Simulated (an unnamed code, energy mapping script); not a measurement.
# CsEuO2: exchange couplings from total energies

How strongly do the moments of CsEuO2 couple under PBEsol+U (4.8 eV)? The plan is to run several orders and fit a Heisenberg model.

Method: PBEsol with U = 4.8 eV on Eu f, ortho-atomic projectors, low accuracy preset, k-point spacing 0.3 1/Å, cutoff 520 eV; plane waves, U on orthogonalised atomic orbitals unless named otherwise, collinear spin, no spin–orbit coupling, in the unnamed code.

## Step 1: Starting point

It takes space group R-3m (No. 166, trigonal). Conventional cell: a = 3.646 Å, b = 3.646 Å, c = 20.688 Å, α = 90.00°, β = 90.00°, γ = 120.00°. Nearest to Cs lie 6 O at 3.12 Å. Nearest to Eu lie 6 O at 2.40 Å. Nearest to O lie 3 Eu at 2.40 Å and 3 Cs at 3.12 Å. invented: RbGdSe2 (R-3m) with O for Se, Eu for Gd, Cs for Rb. Farther neighbours and most contacts between anions are not listed.

This cell was built for the study (invented: RbGdSe2 (R-3m) with O for Se, Eu for Gd, Cs for Rb), not taken from an experiment; the compound need not form in this structure.

A spin of about 6 μB marks Eu³⁺ (4f⁶), whose orbital moment cancels the spin once spin–orbit coupling acts (J = 0), so a spin-only order is wrong in kind for the real crystal.

The cell was relaxed beforehand in the unnamed code under PBE with U = 6 eV on Eu f, ortho-atomic projectors, from parallel moments.

The U corrects the self-interaction that lets semilocal functionals spread d and f electrons too far. Its value here is typed, not computed. Settings are also changed on purpose: low accuracy preset, k-point spacing 0.3 1/Å, cutoff 520 eV.

## Step 2: Seed run in the crystal's own cell

A corrected shell can settle in several orbital fillings. One parallel run, with an occupation width a fifth wider than the orders use, therefore is to supply the occupation matrices. All orders start from them.

File input.yaml:

```yaml
crystal:
  lattice:
    - [1.822830289, 1.052411702, 6.896059996]
    - [-1.822830289, 1.052411702, 6.896059996]
    - [0.0, -2.104822971, 6.896060062]
  atoms:
    - { symbol: Cs, position: [0.0, 0.0, 0.0] }
    - { symbol: Eu, position: [0.5, 0.5, 0.5], spin: 7.0 }
    - { symbol: O, position: [0.222171809, 0.222171809, 0.222171809] }
    - { symbol: O, position: [0.777828191, 0.777828191, 0.777828191] }
magnetization:
  spin_polarized: true
kpoints:
  mp_grid: { grid: [7, 7, 7] }
hamiltonian:
  xc: pbesol
  hubbard:
    sites: [{ species: Eu, l: f, u_eff: 4.8 }]
    projectors: ortho-atomic
scf:
  occupations: { method: fermi_dirac, width: 0.06 }
output:
  eigenvalues: true
basis:
  ecutwfc: 520.0
accuracy: low
```

Command:

```bash
$ dft run input.yaml --threads 4 --pin off --max-ram 8192MiB --backend cpu --events-out ev --progress --plain --runs-dir out
```

Numbers of over 12 decimals in the logs are rounded to 6 here.

Output:

```text
basis.fft_grid_basis auto: the FFT boxes are laid along the combinations [[1, 0, -1], [0, 1, -1], [0, 0, 1]] of the cell's own vectors, 3.646, 3.646 and 7.210 Å long. The dense box has 30×30×54 points. Along the cell's own vectors, as sized, it would have 54×54×54, 3.24 times as many. Of the 12 symmetry operations that the crystal satisfies within crystal.symmetry.tolerance (time reversal apart; of a slab, those that [...]
Engine: dft, aarch64-unknown-linux-gnu
Pseudopotentials: kind: paw
Pseudopotential: Cs, paw, valence charge 9, recommended cutoff 420 eV (normal), Cs.paw
Pseudopotential: Eu, paw, valence charge 17, recommended cutoff 420 eV (normal), Eu.paw
Pseudopotential: O, paw, valence charge 6, recommended cutoff 420 eV (normal), O.paw
Functional definition: PBEsol
  exchange = pbesol_x
  correlation = pbesol_c
Crystal: 4 atoms, lattice volume = 79.375 Å³
Basis set: ecut = 520 eV, 2149 PW (Γ), FFT grids on a1−a3, a2−a3, a3
Bands: 31, of which v1, the nominal top of the filled ones, is band 19 counted from 1 (18 counted from 0)
Symmetry: 12 space group operations
Space group: R-3m (ITA 166), of the structure as read, at distance tolerance 4.3e-5 Å
Magnetic group: BNS 166.97 (UNI 1327), of the structure as read, at distance tolerance 4.3e-5 Å
k-points: 44 of 343
Non-local potential: Cs, projectors of the file, l = 0: 3, l = 1: 2, l = 2: 2, l = 3: 2
Non-local potential: Eu, projectors of the file, l = 0: 3, l = 1: 2, l = 2: 2, l = 3: 3
Non-local potential: O, projectors of the file, l = 0: 2, l = 1: 2, l = 2: 1
PAW form: soft (Blöchl's): semilocal exchange-correlation on the pseudo side does not see the compensation charge
PAW frozen core: Cs, regenerated for the run's functional, and the local potential with it (the file was generated under x = pbe(κ = 0.804, μ = 0.219515), c = pbe(β = 0.066725))
PAW frozen core: Eu, regenerated for the run's functional, and the local potential with it (the file was generated under x = pbe(κ = 0.804, μ = 0.219515), c = pbe(β = 0.066725))
PAW frozen core: O, regenerated for the run's functional, and the local potential with it (the file was generated under x = pbe(κ = 0.804, μ = 0.219515), c = pbe(β = 0.066725))
PAW one-centre angular grid: Cs, 194 points (default); XC on 64 Gauss nodes
PAW one-centre angular grid: Eu, 590 points (default); XC on 64 Gauss nodes
PAW one-centre angular grid: O, 110 points (default); XC on 64 Gauss nodes
Initial density: superposition of atomic densities (chi_scale 0.1, normalization cell, long waves kept (reshape's long-wave potential 0.30 eV rms))
Initial wavefunctions: pseudopotential atomic-orbital guess
Functional: x = pbesol(κ = 0.804, μ = 0.123457), c = pbesol(β = 0.046)
[...]
SCF iter   9: F=—  HF=-15375.380344 eV  |F-HF|=—  |Δ(HF+E_count)|=   1.94e-6  Δρ=2.88e-5 (↑2.88e-5 ↓7.25e-6)  dr2=4.82e-7  dr2_m=2.00e-7  M=6.000 μB ∫|m|=6.350 μB  β_m=0.97  ethr=9.16e-9  ⟨swp⟩=2.0  Hψ=3472  notcnv=0  defer=468
iter 10 met the thresholds in force, and the SCF goes on: an eigenvalue changes by 0.58 meV, over its tolerance of 0.50 meV (output.eigenvalues, Limitations)
SCF iter  10: F=-15375.380345 eV  HF=-15375.380345 eV  |F-HF|=7.26e-9  |Δ(HF+E_count)|=   7.37e-7  Δρ=4.81e-6 (↑4.81e-6 ↓4.50e-6)  dr2=1.94e-8  dr2_m=8.78e-9  M=6.000 μB ∫|m|=6.350 μB  β_m=0.99  ethr=2.63e-10  ⟨swp⟩=7.7  Hψ=13785  notcnv=0
SCF iter  11: F=-15375.380345 eV  HF=-15375.380345 eV  |F-HF|=1.36e-9  |Δ(HF+E_count)|=   4.85e-8  Δρ=1.40e-6 (↑1.40e-6 ↓8.48e-7)  dr2=2.17e-9  dr2_m=4.76e-10  M=6.000 μB ∫|m|=6.350 μB  ethr=5.09e-11  ⟨swp⟩=1.7  Hψ=8169  notcnv=0
SCF 1 converged in 11 iterations: F = -15375.380345 eV  dr2 = 2.17e-9
[...]
SCF converged after 31 iterations (20 of them in the search for the orbital order of the open f shells)
an eigenvalue changed by more than its tolerance at an iteration that met the thresholds in force, so the SCF went on 1 time: the last check found none over its tolerance
Magnetization: 6.0000 μB (22.0000 up, 16.0000 down)
Absolute magnetization: 6.3501 μB (∫|ρ↑−ρ↓|, with the PAW one-centre terms)
Spin contamination: 0.0625 ħ² per cell (⟨S²⟩ above its minimum at these occupations)
Per-site moments (μB) at R_I (Å): [(-0.000956673, 1.285984), (5.969451, 0.989043), (-0.080767, 0.989043), (-0.080767, 0.989043)]
Free energy (F): -15375.380345 eV
Harris-Foulkes:  -15375.380345 eV  (|F-HF|=1.36e-9)
Internal energy: -15375.380324 eV  (E = F + TS)
E sigma→0 (E₀):  -15375.380335 eV
Entropy (-TS):   -0.000020 eV (-0.005 meV/atom)
Fermi energy:    9.423680 eV
--- Per-component energies (eV) ---
  E_band       = -34.537978
  E_kinetic    = 859.388002
  E_local      = -3400.978630  (includes V_loc(G=0)·N_el)
  E_nonlocal   = 561.575345
  E_hartree    = 1387.335828
  E_xc         = -505.493428
  E_vxc        = -529.795695  (∫ρ·V_xc dr)
  E_hubbard    = 0.477190  (on-site DFT+U / exact-exchange correction)
  E_vhub       = -13.949936  (the Hubbard potential's part of the band-sum identity)
  E_paw        = -11552.402737  (= ΣΔE_a)
  E_vpaw       = -285.448385  (= ΣTr[D̂ρ^β])
  E_aug_tail   = 0.001473  (compensation charges beyond the density's cutoff)
  E_ewald      = -2726.084934
  E_core_change = 0.801567  (= ΣΔE_core)
  E_smearing   = -0.000020  (= −TS)
  E_closure    = -0.000000  (closes the sum)
  Σ components = -15375.380345   (vs F -15375.380345, Δ=0.00e0)
--- Band table (eV; the first three rows and the last of 88) ---
  k-point 0 ↑: bands = [... 15 lower, 5.6898, 6.4180, 6.7649, 6.7649, 8.3267, 8.9681, 8.9681, 10.3029, ... 8 higher]
  k-point 1 ↑: bands = [... 15 lower, 5.6945, 6.7219, 6.9542, 6.9957, 8.2467, 8.4199, 8.7949, 10.2508, ... 8 higher]
  k-point 2 ↑: bands = [... 15 lower, 5.7179, 6.9393, 7.1733, 7.2547, 7.9503, 8.2519, 8.5250, 10.1490, ... 8 higher]
  k-point 43 ↓: bands = [... 15 lower, 8.3195, 12.7881, 13.7713, 14.1534, 14.4359, 14.8454, 14.9678, 14.9827, ... 8 higher]
Occupation matrices written to <dir>
```

The job ended after 28 s (4 threads of Arm Neoverse V2, shared host; peak memory 0.58 GiB).

Reading the cycles: dr2 is the Hartree energy of the density residual (eV), the measure of convergence; HF is the Harris–Foulkes estimate of the energy, which meets the free energy F at convergence.

The run finished with changed settings (acc = "low", spacing = 0.3 and ecut = 520); it serves as a test.

## Step 3: Order 1: parallel, cell A of 8 atoms

Each cell gets its own parallel run on the same mesh, so that most of the mesh error cancels in the differences.

File input.yaml:

```yaml
crystal:
  lattice:
    - [-3.645660578, 0.0, 0.0]
    - [0.0, 6.314469346, -1.32e-07]
    - [1.822830289, -1.052411702, -6.896059996]
  atoms:
    - { symbol: Cs, position: [0.0, 0.0, 0.0] }
    - { symbol: Cs, position: [0.5, 0.5, 0.0] }
    - { symbol: Eu, position: [0.25, 0.75, 0.5], spin: 7.0 }
    - { symbol: Eu, position: [0.75, 0.25, 0.5], spin: 7.0 }
    - { symbol: O, position: [0.666742286, 0.888914096, 0.333484573] }
    - { symbol: O, position: [0.166742286, 0.388914096, 0.333484573] }
    - { symbol: O, position: [0.833257714, 0.611085904, 0.666515427] }
    - { symbol: O, position: [0.333257714, 0.111085904, 0.666515427] }
magnetization:
  spin_polarized: true
kpoints:
  mp_grid: { grid: [6, 4, 6] }
hamiltonian:
  xc: pbesol
  hubbard:
    sites:
      - { species: Eu, l: f, u_eff: 4.8 }
      - { site: 2, l: f, u_eff: 4.8, starting_ns: [{ spin: up, occupation_matrix: eu2_major }, { spin: down, occupation_matrix: eu2_minor }] }
      - { site: 3, l: f, u_eff: 4.8, starting_ns: [{ spin: up, occupation_matrix: eu2_major }, { spin: down, occupation_matrix: eu2_minor }] }
    projectors: ortho-atomic
    occupation_matrices:
      eu2_major:
        matrix:
          - [0.586, 0.0, 0.0, 0.0, 0.0, 0.0, -0.426]
          - [0.0, 0.999, 0.0, 0.0, 0.0, 0.0, 0.0]
          - [0.0, 0.0, 0.999, 0.0, 0.0, 0.0, 0.0]
          - [0.0, 0.0, 0.0, 0.999, 0.0, 0.0, 0.0]
          - [0.0, 0.0, 0.0, 0.0, 0.999, 0.0, 0.0]
          - [0.0, 0.0, 0.0, 0.0, 0.0, 0.999, 0.0]
          - [-0.426, 0.0, 0.0, 0.0, 0.0, 0.0, 0.56]
      eu2_minor:
        matrix:
          - [0.01, 0.0, 0.0, 0.0, 0.0, 0.0, 0.012]
          - [0.0, 0.006, 0.0, 0.0, -0.002, 0.0, 0.0]
          - [0.0, 0.0, 0.006, -0.002, 0.0, 0.0, 0.0]
          - [0.0, 0.0, -0.002, 0.013, 0.0, 0.0, 0.0]
          - [0.0, -0.002, 0.0, 0.0, 0.013, 0.0, 0.0]
          - [0.0, 0.0, 0.0, 0.0, 0.0, 0.007, 0.0]
          - [0.012, 0.0, 0.0, 0.0, 0.0, 0.0, 0.016]
scf:
  occupations: { method: fermi_dirac, width: 0.05 }
output:
  eigenvalues: true
basis:
  ecutwfc: 520.0
accuracy: low
```

Output:

```text
[...]
Crystal: 8 atoms, lattice volume = 158.750 Å³
Basis set: ecut = 520 eV, 4297 PW (Γ)
Bands: 54, of which v1, the nominal top of the filled ones, is band 38 counted from 1 (37 counted from 0)
Symmetry: 8 space group operations
[...]
k-points: 47 of 144
[...]
Starting moments: Σ|m| = 14 μB on 2 of 8 sites
[...]
SCF iter   1: F=—  HF=-30750.735259 eV  |F-HF|=—  |Δ(HF+E_count)|=         —  Δρ=1.75e-1 (↑1.14e-1 ↓1.75e-1)  dr2=3.43e1  dr2_m=2.85e1  M=11.330 μB ∫|m|=12.359 μB  β_m=1.00  ethr=3.10e-3  ⟨swp⟩=14.5  Hψ=36557  notcnv=0  defer=14
[...]
SCF iter  10: F=—  HF=-30750.705343 eV  |F-HF|=—  |Δ(HF+E_count)|=   5.46e-2  Δρ=1.35e-3 (↑1.35e-3 ↓1.77e-4)  dr2=2.96e-3  dr2_m=6.67e-4  M=12.000 μB ∫|m|=12.666 μB  β_m=0.30  ethr=4.34e-6  ⟨swp⟩=4.0  Hψ=11628  notcnv=0  defer=334
[...]
spin-set hold released at iteration 10 (site moments contracting): the magnetisation degrees of freedom join the quasi-Newton model from the next iteration; the mixer history was flushed
SCF iter  11: F=—  HF=-30750.732083 eV  |F-HF|=—  |Δ(HF+E_count)|=   2.67e-2  Δρ=3.56e-4 (↑3.56e-4 ↓2.89e-4)  dr2=2.18e-4  dr2_m=8.95e-5  M=12.000 μB ∫|m|=12.683 μB  β_m=0.65  ethr=3.90e-6  ⟨swp⟩=2.8  Hψ=8980  notcnv=0  defer=326
[...]
SCF iter  18: F=-30750.760625 eV  HF=-30750.760625 eV  |F-HF|=3.64e-10  |Δ(HF+E_count)|=   1.75e-9  Δρ=3.82e-7 (↑3.82e-7 ↓2.26e-7)  dr2=1.84e-10  dr2_m=8.35e-11  M=12.000 μB ∫|m|=12.700 μB  ethr=3.32e-11  ⟨swp⟩=1.1  Hψ=13497  notcnv=0
SCF 1 converged in 18 iterations: F = -30750.760625 eV  dr2 = 1.84e-10
[...]
SCF converged after 18 iterations
[...]
Magnetization: 12.0000 μB (44.0000 up, 32.0000 down)
Absolute magnetization: 12.7001 μB (∫|ρ↑−ρ↓|, with the PAW one-centre terms)
[...]
Per-site moments (μB) at R_I (Å): [(-0.000957256, 1.285984), (-0.000957256, 1.285984), (5.969432, 0.989043), (5.969432, 0.989043), (-0.080749, 0.989043), (-0.080749, 0.989043), (-0.080749, 0.989043), (-0.080749, 0.989043)]
Free energy (F): -30750.760625 eV
[...]
Internal energy: -30750.760619 eV  (E = F + TS)
E sigma→0 (E₀):  -30750.760622 eV
Entropy (-TS):   -0.000006 eV (-0.001 meV/atom)
Fermi energy:    9.434752 eV
[...]
--- Specified on-site occupations, and those of the state reported ---
  electrons in the specified blocks: 12.4240 specified, 12.4202 found
  site 3 (l=f) ↓: largest change of an orbital's occupation 0.0007; electrons 0.0710 specified, 0.0695 found; spectral distance 0.0009
[...]
site 2 (l=f) ↑: largest change of an orbital's occupation 0.0006; electrons 6.1410 specified, 6.1407 found; spectral distance 0.0009
[...]
--- Band table (eV; the first three rows and the last of 94) ---
  k-point 0 ↑: bands = [... 34 lower, 6.7649, 6.7649, 7.3134, 7.5140, 7.9047, 8.0907, 8.3267, 8.4823, ... 12 higher]
  k-point 1 ↑: bands = [... 34 lower, 6.7750, 6.7750, 7.2753, 7.4755, 7.9004, 8.1998, 8.2420, 8.5206, ... 12 higher]
  k-point 2 ↑: bands = [... 34 lower, 6.7954, 6.7954, 7.2049, 7.3620, 7.9106, 7.9775, 8.4428, 8.5912, ... 12 higher]
  k-point 46 ↓: bands = [... 34 lower, 13.7958, 13.9825, 14.0078, 14.0681, 14.3991, 14.4579, 14.7397, 14.7438, ... 12 higher]
Occupation matrices written to <dir>
```

It took 47 s on 4 threads; peak memory 1.3 GiB.

The run ends ferromagnetic.

## Step 4: Order 2: compensated +−, cell A of 8 atoms

This order reverses 4 of the 6 neighbours at 3.65 Å, 4 of the 6 neighbours at 6.31 Å and 2 of the 6 neighbours at 7.21 Å, counted for an average magnetic atom.

Changes to input.yaml since step 3:

```diff
@@ -9,3 +9,3 @@
     - { symbol: Eu, position: [0.25, 0.75, 0.5], spin: 7.0 }
-    - { symbol: Eu, position: [0.75, 0.25, 0.5], spin: 7.0 }
+    - { symbol: Eu, position: [0.75, 0.25, 0.5], spin: -7.0 }
     - { symbol: O, position: [0.666742286, 0.888914096, 0.333484573] }
@@ -24,3 +24,3 @@
       - { site: 2, l: f, u_eff: 4.8, starting_ns: [{ spin: up, occupation_matrix: eu2_major }, { spin: down, occupation_matrix: eu2_minor }] }
-      - { site: 3, l: f, u_eff: 4.8, starting_ns: [{ spin: up, occupation_matrix: eu2_major }, { spin: down, occupation_matrix: eu2_minor }] }
+      - { site: 3, l: f, u_eff: 4.8, starting_ns: [{ spin: up, occupation_matrix: eu2_minor }, { spin: down, occupation_matrix: eu2_major }] }
     projectors: ortho-atomic
```

Output:

```text
[...]
Crystal: 8 atoms, lattice volume = 158.750 Å³
Basis set: ecut = 520 eV, 4297 PW (Γ)
Bands: 54, of which v1, the nominal top of the filled ones, is band 38 counted from 1 (37 counted from 0)
Symmetry: 4 space group operations
[...]
k-points: 47 of 144
[...]
Starting moments: Σ|m| = 14 μB on 2 of 8 sites
Starting magnetic order: antiferromagnet; a translation exchanges its spin sublattices: spin-degenerate at every k-point
[...]
SCF iter   1: F=—  HF=-30750.881620 eV  |F-HF|=—  |Δ(HF+E_count)|=         —  Δρ=1.49e-1 (↑1.49e-1 ↓1.49e-1)  dr2=3.12e1  dr2_m=2.93e1  M=0.000 μB ∫|m|=12.077 μB  β_m=1.00  ethr=3.10e-3  ⟨swp⟩=12.3  Hψ=17189  notcnv=0  defer=171
[...]
SCF iter  21: F=-30750.753480 eV  HF=-30750.753480 eV  |F-HF|=7.89e-9  |Δ(HF+E_count)|=   1.51e-6  Δρ=2.23e-6 (↑2.23e-6 ↓2.23e-6)  dr2=1.72e-8  dr2_m=3.18e-9  M=0.000 μB ∫|m|=12.483 μB  ethr=1.09e-11  ⟨swp⟩=6.9  Hψ=10014  notcnv=0
SCF 1 converged in 21 iterations: F = -30750.753480 eV  dr2 = 1.72e-8
[...]
SCF converged after 21 iterations
Magnetization: 0.0000 μB (38.0000 up, 38.0000 down)
Absolute magnetization: 12.4874 μB (∫|ρ↑−ρ↓|, with the PAW one-centre terms)
[...]
Per-site moments (μB) at R_I (Å): [(2.9374296301360186e-18, 1.285984), (-2.934928785166679e-18, 1.285984), (5.962066, 0.989043), (-5.962066, 0.989043), (-0.026437, 0.989043), (0.026437, 0.989043), (-0.026437, 0.989043), (0.026437, 0.989043)]
Free energy (F): -30750.753480 eV
[...]
Internal energy: -30750.753479 eV  (E = F + TS)
E sigma→0 (E₀):  -30750.753480 eV
Entropy (-TS):   -0.000001 eV (-0.000 meV/atom)
Fermi energy:    9.351024 eV
[...]
--- Specified on-site occupations, and those of the state reported ---
  electrons in the specified blocks: 12.4240 specified, 12.4119 found
[...]
--- Band table (eV; the first three rows and the last of 94) ---
  k-point 0 ↑: bands = [... 34 lower, 8.3050, 8.3695, 8.7097, 8.7437, 10.1422, 11.8467, 12.1571, 12.9600, ... 12 higher]
  k-point 1 ↑: bands = [... 34 lower, 8.2456, 8.3381, 8.6941, 8.7328, 10.1377, 11.6427, 12.2305, 13.1233, ... 12 higher]
  k-point 2 ↑: bands = [... 34 lower, 8.3748, 8.3929, 8.6646, 8.7151, 10.1400, 11.3532, 12.2998, 13.6150, ... 12 higher]
  k-point 46 ↓: bands = [... 34 lower, 8.1334, 8.3650, 8.4220, 8.4763, 10.0327, 11.3509, 11.6444, 13.5563, ... 12 higher]
Occupation matrices written to <dir>
```

Elapsed: 26 s, on 4 threads; peak memory 1.3 GiB.

The run ends antiferromagnetic, 3.57 meV a magnetic atom above the parallel order of its cell.

[end of part 1 of 3]

[Logs and program files are shortened in this print: banners, set-up blocks, solver, clock and traceback lines can be left out without a mark of their own.]

[Logs are printed without paths, hosts, clocks, repeated set-up lines and the standing remarks that a program may print on its own settings, such as how far it seeks lower states.]

[Hosts, paths, dates, database ids (printed as entryN), source tags and the programs' standing remarks are cut or masked in the printed files.]

[Where a cell is said to come from a database of computed structures, the database is the Materials Project.]
